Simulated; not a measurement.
This concerns the formation energy of TaC (P-6m2) from the elements. Reaction: C (graphite) + Ta (bcc) → TaC (P-6m2). The sign is products less reactants. The value is per atom of the solid.

TaC (P-6m2), 2 atoms in the cell; this is a structure built by hand that this text hasn't matched to a measured one, k-point mesh 12×18×18 on the run's own vectors.
```yaml
crystal:
  lattice:
    - [0.00000, 0.00000, 2.86229]
    - [3.02743, 0.00000, 0.00000]
    - [-1.51372, 2.62183, 0.00000]
  atoms:
    - { symbol: Ta, position: [0.00000, 0.00000, 0.00000] }
    - { symbol: C, position: [0.50000, 0.66667, 0.33333] }
```

C (graphite, P6₃/mmc), 4 atoms in the cell, k-point mesh 18×18×6 on the run's own vectors. Conventional cell: a = 2.4650 Å, b = 2.4650 Å, c = 6.7419 Å, α = 90.00°, β = 90.00°, γ = 120.00°.

Ta (bcc, Im-3m), 1 atom in the cell, k-point mesh 26×26×26 on the run's own vectors. Conventional cell: a = 3.2869 Å, b = 3.2869 Å, c = 3.2869 Å, α = 90.00°, β = 90.00°, γ = 90.00°.

All numbers come from an electronic-structure code, plane waves with PAW, the program's default PAW set, cutoff 420 eV. The structures are at rest with PBE+D3(BJ); other levels are single points on them. Neutral cells; Fermi-Dirac smearing of at most 0.10 eV in the solids, energies taken to zero width. The lattices are those relaxed with PBE+D3(BJ), so at other levels the solids can be strained, which adds to the spread. A dispersion term (D3(BJ), or D4 for r2SCAN) was computed beside these levels and is taken off wherever the name lacks it. No zero-point or thermal terms. The runs are scalar-relativistic, without spin-orbit coupling.

Predict the value from PBE+D3(BJ).

-0.22 eV/atom, for C (graphite) + Ta (bcc) → TaC (P-6m2).

What do the other levels give, and how wide is the spread?


```json
[
 {"Method": "PBE", "value (eV/atom)": "-0.19", "less PBE+D3(BJ)": "0.03"}
]
```

The levels span 0.03 eV/atom, from PBE+D3(BJ) (-0.22) to PBE (-0.19).
